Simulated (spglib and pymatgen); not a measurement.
NdHSe in P6₃/mmc

Space group P6₃/mmc (No. 194); a = 4.012 Å, b = 4.012 Å, c = 7.998 Å, α = 90.00°, β = 90.00°, γ = 120.00°

| atom | site | symmetry | x | y | z |
|---|---|---|---|---|---|
| Nd | 2c | -6m2 | 0.3333 | 0.6667 | 0.2500 |
| H | 2d | -6m2 | 0.6667 | 0.3333 | 0.2500 |
| Se | 2a | -3m. | 0.0000 | 0.0000 | 0.0000 |

**Question.** What layers does a cut along (100) meet, and what is the surface unit cell?

**Answer.** Surface mesh 4.012 Å × 7.998 Å, angle 90.0°, area 32.09 Å². The stacking repeats (up to a lateral shift) every 3.475 Å. Layers (atoms within 0.1 Å grouped), per mesh:

```json
[
 {"layer": "1", "height (Å)": "0.00", "atoms": "H Nd", "gap to next (Å)": "1.16"},
 {"layer": "2", "height (Å)": "1.16", "atoms": "H Nd", "gap to next (Å)": "1.16"},
 {"layer": "3", "height (Å)": "2.32", "atoms": "Se2", "gap to next (Å)": "1.16"}
]
```

Coordinates from mp-1207192 of the Materials Project (computed, not measured). By spglib and pymatgen, symprec 0.01 Å.
